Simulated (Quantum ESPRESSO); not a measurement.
**CaO (Lime): a worked LO-TO splitting**

Wanted: the LO mode of CaO (Lime) from the TO mode and the field response.

Main program and level: Quantum ESPRESSO 7.5; DFT LDA, scalar-relativistic, plane waves, PseudoDojo norm-conserving pseudopotentials.

### Step 1. The relaxed structure

The structure is cubic, space group Fm-3m (No. 225). Conventional cell: a = 4.704 Å, b = 4.704 Å, c = 4.704 Å, α = 90.00°, β = 90.00°, γ = 90.00°. Nearest to Ca lie 6 O at 2.35 Å. O has 6 Ca at 2.35 Å nearest. Farther neighbours and most contacts between anions are not listed.

Structure file:

```
Ca O
1.0
    -2.35206    0.00000    2.35206
     0.00000    2.35206    2.35206
    -2.35206    2.35206    0.00000
Ca O
1 1
Direct
  0.00000 0.00000 0.00000
  0.50000 0.50000 0.50000
```

This is the cell after its relaxation at this level of theory, not the database cell from which that began.

### Step 2. What the response run gave

A linear-response run on the relaxed cell, with the response to an electric field; only its zone-centre results are used. Cutoff 92 Ry, k mesh 8×8×8.

What it wrote:

```text
[banners, grids, parts of the stress and lines that vanish by symmetry left out]
Program PHONON v.7.5
     Reading xml data from directory:

[...]
Exchange-correlation= PW
                           (   1   4   0   0   0   0   0)
[...]
kinetic-energy cut-off    =      92.0000  Ry
     charge density cut-off    =     368.0000  Ry
     convergence threshold     =      1.0E-18
[...]
Exchange-correlation= PW
                           (   1   4   0   0   0   0   0)
[...]
q = (   0.0000000   0.0000000   0.0000000 )
     49 Sym.Ops. (with q -> -q+G )
     G cutoff =  736.6205  (  20875 G-vectors)     FFT grid: ( 40, 40, 40)
     number of k points=    29
[...]
Mode symmetry, O_h (m-3m)  point group:
[...]
Dielectric constant
[...]
End of electric fields calculation
          Dielectric constant in cartesian axis
          (       3.869324157       0.000000000      -0.000000000 )
          (       0.000000000       3.869324157       0.000000000 )
          (      -0.000000000       0.000000000       3.869324157 )
          Effective charges (d Force / dE) in cartesian axis without acoustic sum rule applied (asr)
           atom    1  Ca    Mean Z*:        2.37861
      Ex  (        2.37861        0.00000       -0.00000 )
      Ey  (        0.00000        2.37861        0.00000 )
      Ez  (       -0.00000        0.00000        2.37861 )
           atom    2  O     Mean Z*:       -2.37846
      Ex  (       -2.37846        0.00000        0.00000 )
      Ey  (        0.00000       -2.37846       -0.00000 )
      Ez  (        0.00000       -0.00000       -2.37846 )
          Effective charges Sum: Mean:        0.00015
[...]
Effective charges (d Force / dE) in cartesian axis with asr applied:
           atom    1  Ca    Mean Z*:        2.37854
[...]
atom    2  O     Mean Z*:       -2.37854
[...]
Representation #   1 modes #   1   2   3
[...]
End of self-consistent calculation
     Convergence has been achieved
     Representation #   2 modes #   4   5   6
[...]
End of self-consistent calculation
     Convergence has been achieved
[...]
Dielectric constant in cartesian axis
          (       3.869324157       0.000000000      -0.000000000 )
          (       0.000000000       3.869324157       0.000000000 )
          (      -0.000000000       0.000000000       3.869324157 )
          Effective charges (d Force / dE) in cartesian axis without acoustic sum rule applied (asr)
           atom    1  Ca    Mean Z*:        2.37861
      Ex  (        2.37861        0.00000       -0.00000 )
      Ey  (        0.00000        2.37861        0.00000 )
      Ez  (       -0.00000        0.00000        2.37861 )
           atom    2  O     Mean Z*:       -2.37846
      Ex  (       -2.37846        0.00000        0.00000 )
      Ey  (        0.00000       -2.37846       -0.00000 )
      Ez  (        0.00000       -0.00000       -2.37846 )
          Effective charges Sum: Mean:        0.00015
[...]
Effective charges (d Force / dE) in cartesian axis with asr applied:
           atom    1  Ca    Mean Z*:        2.37854
[...]
atom    2  O     Mean Z*:       -2.37854
[...]
q = (    0.000000000   0.000000000   0.000000000 )
[...]
freq (    1) =      -0.022759 [THz] =      -0.759154 [cm-1]
     freq (    2) =      -0.022759 [THz] =      -0.759154 [cm-1]
     freq (    3) =      -0.022759 [THz] =      -0.759154 [cm-1]
     freq (    4) =       8.720229 [THz] =     290.875522 [cm-1]
     freq (    5) =       8.720229 [THz] =     290.875522 [cm-1]
     freq (    6) =       8.720229 [THz] =     290.875522 [cm-1]
[...]
Mode symmetry, O_h (m-3m)  point group:
     freq (   1-   3) =         -0.8  [cm-1]   --> T_1u G_15  G_4- I
     freq (   4-   6) =        290.9  [cm-1]   --> T_1u G_15  G_4- I

   JOB DONE.
```

```csv
quantity,value
cell volume Ω (Å³),26.024
mass of Ca (u),40.078
mass of O (u),15.999
"Born charge of Ca, raw (e)",2.379
"Born charge of O, raw (e)",-2.378
ε∞,3.869
ω(TO) after the sum rule (cm⁻¹),290.9
```

### Step 3. The calculation

The charges must sum to zero over the cell; taking off their mean, 0.000 e, leaves Z* = 2.379 e on Ca. In the polar mode Ca moves against O, so the reduced mass is μ = 40.08 × 16.00 / 56.08 = 11.434 u.

A longitudinal wave builds up a field that adds to the restoring force: ω(LO)² = ω(TO)² + 4π Z*² / (μ Ω ε∞), in Hartree atomic units. With μ = 20844 electron masses and Ω = 175.62 bohr³ the second term is 5.0194e-06 Ha², or 241781 cm⁻² (1 Ha = 219474.6 cm⁻¹).

So ω(LO) = √(84611 + 241781) = 571.3 cm⁻¹, and by the Lyddane-Sachs-Teller relation ε₀ = ε∞ (ω(LO)/ω(TO))² = 14.93.

### Step 4. Check against the program

The analysis program adds the same non-analytic term to the full matrix, here for q along (1 0 0).

What it wrote:

```text
[banner, memory and clock lines left out]
Program DYNMAT v.7.5

     Reading Dynamical Matrix from file g.dyn
     ...Force constants read
     ...epsilon and Z* read

     Polarizability (A^3 units)
     multiply by 0.511132 for Clausius-Mossotti correction
         5.942193    0.000000   -0.000000
         0.000000    5.942193    0.000000
        -0.000000    0.000000    5.942193

     IR activities are in (D/A)^2/amu units

# mode   [cm-1]    [THz]      IR
    1     -0.00   -0.0000    0.0000
    2     -0.00   -0.0000    0.0000
    3     -0.00   -0.0000    0.0000
    4    290.88    8.7204   11.4150
    5    290.88    8.7204   11.4150
    6    571.31   17.1273   11.4150
```

ε₀ comes from the program's run without a direction of q.

```csv
quantity,by hand,program
ω(LO) (cm⁻¹),571.3,571.3
ε₀,14.93,14.93
```

### Step 5. Summary of results

```yaml
to_mode: 290.9 cm⁻¹
lo_mode: 571.3 cm⁻¹
static_dielectric_constant: 14.93
```

**Reading.** The LO mode of CaO (Lime) lies at 571 cm⁻¹, 280 cm⁻¹ above the TO mode; the formula meets the program within 0.1 cm⁻¹, as it must for a cubic crystal with one polar mode. ω(LO)² − ω(TO)² goes with Z*²/ε∞: an error of 5 % in ε∞ would move the LO mode by 10.2 cm⁻¹, and semilocal functionals tend to overestimate ε∞. These are harmonic values at zero temperature, at the volume of this functional, for the structure held cubic; stability elsewhere in the zone is no part of this calculation.

Measured cost of this study's runs, whether or not they are used above (LDA, CaO, 2 atoms), on shared hosts:

| program | run | k-mesh | cutoff | hardware | runs | wall time |
| --- | --- | --- | --- | --- | --- | --- |
| Quantum ESPRESSO's pw.x | SCF | 4×4×4 to 16×16×16 | 92 Ry | 4 MPI ranks of Arm Neoverse V1 | 8 | 2.4 to 37 s each |
| Quantum ESPRESSO's pw.x | cell relaxation | 8×8×8 | 110 Ry | 4 MPI ranks of Arm Neoverse V1 | 1 | 45 s |
| Quantum ESPRESSO's ph.x | phonons by linear response | 8×8×8 to 16×16×16 | 92 Ry | 4 MPI ranks of Arm Neoverse V1 | 6 | 85 s to 6.5 min each |
| Quantum ESPRESSO's dynmat.x | zone-centre modes, IR and Raman | 8×8×8 | 92 Ry | 1 thread of Arm Neoverse V1 | 2 | 0.45 s each |
| Quantum ESPRESSO's ph.x | phonons by linear response (altered settings) | 4×4×4 to 6×6×6 | 92 Ry | 4 MPI ranks of Arm Neoverse V1 | 2 | 25 to 47 s each |

Each time is that of one step. Some steps read the files of earlier runs, which need not all be listed here.

[Host names and launcher messages were left out of these logs when they were recorded.]

[Logs are printed without paths, hosts, clocks, repeated set-up lines and the standing remarks that a program may print on its own settings, such as how far it seeks lower states.]

[Hosts, paths, dates, database ids (printed as entryN), source tags and the programs' standing remarks are cut or masked in the printed files.]
